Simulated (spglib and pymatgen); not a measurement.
Space group P-43m (No. 215); a = 4.000 Å, b = 4.000 Å, c = 4.000 Å, α = 90.00°, β = 90.00°, γ = 90.00°

```json
[
 {"atom": "H", "site": "4e", "symmetry": ".3m", "x": "0.8508", "y": "0.8508", "z": "0.8508"},
 {"atom": "Br", "site": "1b", "symmetry": "-43m", "x": "0.5000", "y": "0.5000", "z": "0.5000"},
 {"atom": "N", "site": "1a", "symmetry": "-43m", "x": "0.0000", "y": "0.0000", "z": "0.0000"}
]
```

**Question.** Expand the sites to the full conventional cell.

**Answer.** 6 atoms, in fractional coordinates:

| atom | x | y | z |
|---|---|---|---|
| H | 0.1492 | 0.1492 | 0.8508 |
| H | 0.1492 | 0.8508 | 0.1492 |
| H | 0.8508 | 0.1492 | 0.1492 |
| H | 0.8508 | 0.8508 | 0.8508 |
| Br | 0.5000 | 0.5000 | 0.5000 |
| N | 0.0000 | 0.0000 | 0.0000 |

The structure is the DFT-relaxed one (GGA, GGA+U or r2SCAN) of Materials Project entry mp-36248. (spglib and pymatgen; tolerance 0.01 Å.)
